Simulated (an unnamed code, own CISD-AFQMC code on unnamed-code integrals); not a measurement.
CS, SMILES `[C-]#[S+]` (excited triplet) (charge 0, multiplicity 3). This triplet is an excited state, 2.98 eV above the relaxed singlet at the level frozen-core full CI/6-31g // B3LYP-D3(BJ)/def2-TZVP (unnamed code).

Cartesian coordinates (Å):
```xyz
2

C      0.7839     0.0000     0.0000
S     -0.7839     0.0000     0.0000
```
Charge 0, spin multiplicity 3.

Frozen-core correlation energies in cc-pVTZ at a geometry from B3LYP-D3(BJ)/def2-TZVP, on an HF energy of -435.27204 Ha (<S^2> = 2.43). Wave-function levels are from the unnamed code, the walk from an own CISD-AFQMC code on the unnamed code integrals (time step 0.005/Ha, trial state from CCSD amplitudes, largest double 0.12).

```json
[
 {"level": "MP2", "correlation energy (mHa)": "-235.5"},
 {"level": "CCSD", "correlation energy (mHa)": "-277.2"},
 {"level": "CCSD(T)", "correlation energy (mHa)": "-293.5"},
 {"level": "CCSDT(Q)", "correlation energy (mHa)": "-297.6"}
]
```

Task: What correlation energy does phaseless AFQMC give, and where does it lie among these levels?

Result: -294.6 ± 0.3 mHa (one standard error). AFQMC minus each level: MP2 -59.2 mHa, CCSD -17.4 mHa, CCSD(T) -1.1 mHa, CCSDT(Q) +3.0 mHa. The trial state is poor here (a large double or spin contamination), so the constraint can bias the walk beyond its error bar.
